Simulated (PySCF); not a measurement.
Gas-phase reaction: 2 SiH + 3 H → Si₂H₅

Method: PySCF energies plus ideal-gas RRHO corrections (1 bar). † marks an energy on the PBE0/def2-TZVP geometry and frequencies; other levels use their own. Open shells (unrestricted): SiH (multiplicity 2), H (multiplicity 2), Si₂H₅ (multiplicity 2). Spin-orbit splitting is ignored; it lowers the true energy and changes the entropy of SiH. Si₂H₅: computed as isolated molecules; such fragments, hydroxides, amides, oligomers or adducts are transient or little studied in the gas.

ωB97X-V/def2-TZVP† gives ΔH°(298 K) = -1184 kJ.

### Question
What do PBE/def2-TZVP†, PBE/def2-SVP, BLYP/def2-TZVP† give?

### Answer
PBE/def2-TZVP†: -1150 kJ; PBE/def2-SVP: -1150 kJ; BLYP/def2-TZVP†: -1121 kJ. For scale, ΔH°(298 K) is -1184 kJ at this level, -1160 kJ at ωB97M-V/def2-TZVP†, and runs from -1334 to -922 kJ over the 20 levels computed.
